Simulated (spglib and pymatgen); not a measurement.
**Pb$_{2}$ClOF in Cmme**

Space group Cmme (No. 67); a = 5.8302 Å, b = 12.8200 Å, c = 5.8688 Å, α = β = γ = 90.00°

```tsv
atom	site	symmetry	x	y	z
Pb	8m	m..	0.0000	0.6023	0.2188
Cl	4g	mm2	0.0000	0.2500	0.2135
O	4a	222	0.2500	0.0000	0.0000
F	4b	222	0.2500	0.5000	0.5000
```

In the conventional cell, repeated periodically, the O atom at (0.2500, 0.0000, 0.0000) of the first cell is replaced by Sc; no atom relaxes.

Give the symmetry of the changed crystal and its independent sites.

Orthorhombic, point group 222 (order 4, from 8), Pearson symbol oP20. Geometry alone; nothing is said of energy. Sites in one of the equivalent settings:

Space group P222 (No. 16); a = 5.830 Å, b = 5.869 Å, c = 12.820 Å, α = β = γ = 90.00°

```csv
atom,site,symmetry,x,y,z
Pb,4u,1,0.2500,0.2187,0.1023
Pb,4u,1,0.2500,0.2188,0.3977
Cl,4u,1,0.2500,0.7865,0.2500
Sc,1b,222,0.5000,0.0000,0.0000
O,1a,222,0.0000,0.0000,0.0000
F,1c,222,0.0000,0.5000,0.0000
F,1e,222,0.5000,0.5000,0.0000
O,1d,222,0.0000,0.0000,0.5000
O,1f,222,0.5000,0.0000,0.5000
F,1h,222,0.5000,0.5000,0.5000
F,1g,222,0.0000,0.5000,0.5000
```

Coordinates from mp-23104 of the Materials Project (computed, not measured). (spglib and pymatgen; tolerance 0.01 Å.)
